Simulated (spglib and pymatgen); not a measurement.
## ZnPd₂ in Pnma

Space group Pnma (No. 62); a = 5.3576 Å, b = 4.1659 Å, c = 7.7500 Å, α = β = γ = 90.00°

```
atom  site  symmetry       x       y       z
----  ----  --------  ------  ------  ------
Zn      4c       .m.  0.1864  0.7500  0.4009
Pd      4c       .m.  0.1733  0.7500  0.0695
Pd      4c       .m.  0.4621  0.2500  0.2237
```

Q: Do the factor-group analysis of the Γ-point phonons.

A: Point group mmm, 12 atoms in the primitive cell, 36 modes. Γ = 6Ag + 3B1g + 6B2g + 3B3g + 3Au + 6B1u + 3B2u + 6B3u. Acoustic: B1u + B2u + B3u. IR active: 5B1u + 2B2u + 5B3u. Raman active: 6Ag + 3B1g + 6B2g + 3B3g. Silent: 3Au. (Labels as in phonopy's character tables, standard setting.)

The structure is the DFT-relaxed one (GGA, GGA+U or r2SCAN) of Materials Project entry mp-1103252. Analysis: spglib and pymatgen, 0.01 Å.
